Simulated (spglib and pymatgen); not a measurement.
## Cs2LiNdCl6 in Fm-3m

Space group Fm-3m (No. 225); a = b = c = 10.7805 Å, α = β = γ = 90.00°

```json
[
 {"atom": "Cs", "site": "8c", "symmetry": "-43m", "x": "0.2500", "y": "0.2500", "z": "0.2500"},
 {"atom": "Li", "site": "4b", "symmetry": "m-3m", "x": "0.5000", "y": "0.5000", "z": "0.5000"},
 {"atom": "Nd", "site": "4a", "symmetry": "m-3m", "x": "0.0000", "y": "0.0000", "z": "0.0000"},
 {"atom": "Cl", "site": "24e", "symmetry": "4m.m", "x": "0.0000", "y": "0.0000", "z": "0.2542"}
]
```

Problem. Describe the stacking of atomic layers parallel to (211) and the surface mesh of an ideal cut.

Solution. Surface mesh 7.623 Å × 18.672 Å, angle 90.0°, area 142.34 Å². The stacking repeats (up to a lateral shift) every 2.201 Å. Layers (atoms within 0.1 Å grouped), per mesh:

```csv
layer,height (Å),atoms,formal charge,gap to next (Å)
1,0.02,Cl4,-4,1.10
2,1.12,Cl2 Cs2 Li Nd,+4,1.10
```

With formal charges Cs +1, Li +1, Nd +3, Cl -1: every repeat unit of whole layers carries a dipole, Tasker type III (polar); the ideal cut needs charge compensation.

Coordinates from mp-1111841 of the Materials Project (computed, not measured). Worked out with spglib and pymatgen to 0.01 Å.
